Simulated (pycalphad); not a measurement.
CALPHAD calculation (pycalphad, COST 507 light-alloy database (1999)), 1 atm. The database dates from 1999; later assessments differ in places, in temperatures and in the compounds included. Diffusion is slow at the low end, where real alloys seldom reach equilibrium.

# Al-2.9Ti (at.%): equilibrium cooling sequence

```csv
T (K),phases above,phases below
1357.3,liquid,AL3M_D022 + liquid
938.0,AL3M_D022 + liquid,AL3M_D022 + fcc
```

Changes were sought between steps of 75 K, so a narrower field can be missed.

Database names, with the compositions (at.%) that they take in these runs: AL3M_D022: Al 75 Ti 25.
